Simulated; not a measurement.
Spin states of BH3(SMe2), started from a rough parent molecule geometry. Each multiplicity (1, 3) was relaxed separately from this start (or a copy with other small noise):

```xyz
13

B      1.3336     0.3654     1.0170
H      2.0187    -0.5819     1.3230
H      1.6876     0.8448     0.0358
H      1.1587     1.1001     1.9351
C     -0.0933    -1.4320    -0.8116
S     -0.4243    -0.3995     0.6919
C     -1.2596     0.9965    -0.1417
H      0.4491    -0.8139    -1.5165
H     -1.0559    -1.7158    -1.2334
H      0.4726    -2.2587    -0.5007
H     -0.6213     1.4386    -0.8930
H     -1.4183     1.7385     0.6515
H     -2.2477     0.7177    -0.5573
```

Charge 0. Energies are electronic, without zero-point terms. Runs at multiplicity 5 are not shown (unconverged, doubtful or too high), so this orders the listed states alone. The multiplicity alone is fixed; the spatial state is the one that the search reached.

Results with B3LYP (VWN5)/def2-TZVP (unrestricted):

```json
[
 {"state": "singlet", "ΔE (kcal/mol)": "0.0", "<S²>": "0.00", "point group": "Cs", "bonding": "same bonds, four-coordinate with largest angles of 115° and 115°", "Hessian": "minimum"},
 {"state": "triplet", "ΔE (kcal/mol)": "66.8", "<S²>": "2.01", "point group": "C1", "bonding": "complex of CH6BS + CH3 (closest contact H···H 2.9 Å)", "Hessian": "very flat minimum (lowest mode 20 cm⁻¹; its symmetry is not resolved)"}
]
```

- singlet: distances B1–H2 1.206 Å, B1–H3 1.207 Å, B1–H4 1.206 Å, B1–S6 1.961 Å; angles at B1 103, 103, 105, 114, 115, 115°.
- triplet: distances B1–H2 1.205 Å, B1–H3 1.242 Å, B1–H4 1.201 Å, B1–S6 1.867 Å; angles at B1 99, 108, 108, 109, 111, 119°.

triplet: Which piece holds the spin is not read from the run.
triplet: Distances between the pieces and their soft modes are only loosely converged.
